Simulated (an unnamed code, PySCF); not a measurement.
Molecule: C₂H₂ClF₃ (charge 0, singlet). SMILES: C(F)(F)(F)CCl
Geometry from a B3LYP-D3(BJ)/def2-TZVP (unnamed code) optimisation:
```
C
F 1 1.3404
F 1 1.3404 2 107.98
F 1 1.3512 2 107.61 3 -115.90
C 1 1.5161 2 112.41 3 124.57
H 5 1.0865 1 108.64 2 59.01
H 5 1.0865 6 110.20 1 -118.91
Cl 5 1.7801 6 108.69 7 -119.02
```
Charge 0, spin multiplicity 1.

M06-2X/6-31G* (5d) beside other levels, property by property. Terms: UHF or UKS for open shells; atomisation electronic, to ground-state atoms; dispersion terms only where a functional's name holds one; non-relativistic; 6-31G* and kin with 6d, 5d where marked; frozen cores in correlated levels; spin-orbit terms left out. CBS(X,Y): correlation extrapolated as X^-3; Hartree-Fock from the larger set. The bracket is a focal-point correction in the basis named. Ab initio and DFT rows: single points at B3LYP-D3(BJ) geometries (unnamed code), with unscaled harmonic terms from B3LYP/6-31G* (unnamed code) at its own minima, enthalpies of formation by atomisation with measured atoms.

Coupled cluster (unnamed code) is a level with limits of its own, used here on species with T1 under 0.025 (0.045 for open shells) and stable references: (a) RI-MP2/CBS(aug-cc-pV(T+d)Z,aug-cc-pV(Q+d)Z)+[CCSD(T)-MP2]/aug-cc-pV(T+d)Z; (b) RI-MP2/CBS(cc-pV(T+d)Z,cc-pV(Q+d)Z)+[CCSD(T)-MP2]/cc-pV(T+d)Z.

| property | M06-2X/6-31G* (5d) (PySCF) | HF/3-21G (unnamed code) | B3LYP/def2-TZVPD (unnamed code) | wB97M-V/def2-TZVPD (unnamed code) | to compare with |
|---|---|---|---|---|---|
| atomisation energy (kcal/mol) | 743.0 | 454.0 | 719.6 | 735.5 | 734.0 coupled cluster (a) |
| enthalpy of formation at 298 K (kcal/mol) | -190.7 | 98.3 | -167.3 | -183.2 | -181.7 coupled cluster (a) |
| C-H bond dissociation enthalpy at 298 K, to FC(F)(F)[CH]Cl + H atom (kcal/mol) | 100.4 | 83.4 | 95.4 | 98.4 | 100.4 coupled cluster (b) |

As the rows show:
- atomisation energy: M06-2X/6-31G* (5d) lies 9.0 kcal/mol above coupled cluster.
- enthalpy of formation at 298 K: M06-2X/6-31G* (5d) lies 9.0 kcal/mol below coupled cluster.
- C-H bond dissociation enthalpy at 298 K, to FC(F)(F)[CH]Cl + H atom: M06-2X/6-31G* (5d) equals coupled cluster.

The properties are those with a value to compare with, at most eight drawn at random. No case is left out for the size of its miss. Left out are saddle points of the reference geometry, anions that the best level run finds unbound, excited spin states, species near biochemistry, 298 K rows of species without real B3LYP wavenumbers, cases with under five habitual levels, runs that failed or that the program found above a lower state of the same kind, table entries that another table contradicts, and a share of species set aside by lot.
